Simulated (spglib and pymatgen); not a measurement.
Ca3GdAl8: trigonal, a = 5.6749 Å, b = 5.6749 Å, c = 27.5519 Å, α = 90.00°, β = 90.00°, γ = 120.00°.

Compute d for (3 -2 2) and (3 3 -1) and their interplanar angle.

d(3 -2 2) = 1.841 Å, d(3 3 -1) = 0.945 Å, angle between normals 71.4°; both lie in the zone [-4 9 15].

Compute d for (-2 -1 3) and (1 -2 1) and their interplanar angle.

d(-2 -1 3) = 1.821 Å, d(1 -2 1) = 2.823 Å, angle between normals 70.2°; both lie in the zone [111].

Give the spacings of the planes (112) and (3 -2 1) and the angle between them.

d(112) = 2.779 Å, d(3 -2 1) = 1.853 Å, angle between normals 70.5°; both lie in the zone [1 1 -1].

Coordinates from mp-1228401 of the Materials Project (computed, not measured). (spglib and pymatgen; tolerance 0.01 Å.)
